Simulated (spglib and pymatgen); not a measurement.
# Ho₅Co₂Bi in I4/mcm

```cif
data_Bi4Co8Ho20
_chemical_formula_sum 'Ho20 Co8 Bi4'
_space_group_name_H-M_alt 'I4/mcm'
_space_group_IT_number 140
_space_group_name_Hall '-I 4 2c'
_cell_length_a 7.51371
_cell_length_b 7.51371
_cell_length_c 14.18681
_cell_angle_alpha 90.000
_cell_angle_beta 90.000
_cell_angle_gamma 90.000
loop_
_atom_site_label
_atom_site_type_symbol
_atom_site_symmetry_multiplicity
_atom_site_Wyckoff_symbol
_atom_site_fract_x
_atom_site_fract_y
_atom_site_fract_z
_atom_site_occupancy
Ho1 Ho 16 l 0.33893 0.16107 0.12674 1
Ho2 Ho 4 c 0.00000 0.00000 0.00000 1
Co1 Co 8 h 0.13381 0.36619 0.00000 1
Bi1 Bi 4 a 0.00000 0.00000 0.25000 1
```

Q: Decompose the zone-centre vibrations into irreducible representations and say which are IR or Raman active.

A: Point group 4/mmm, 16 atoms in the primitive cell, 48 modes. Γ = 3A1g + 3A2g + 2B1g + 3B2g + 5Eg + 2A1u + 5A2u + 3B1u + B2u + 8Eu. Acoustic: A2u + Eu. IR active: 4A2u + 7Eu. Raman active: 3A1g + 2B1g + 3B2g + 5Eg. Silent: 3A2g + 2A1u + 3B1u + B2u. (Labels as in phonopy's character tables, standard setting.)

The structure is the DFT-relaxed one (GGA, GGA+U or r2SCAN) of Materials Project entry mp-570022. (spglib and pymatgen; tolerance 0.01 Å.)
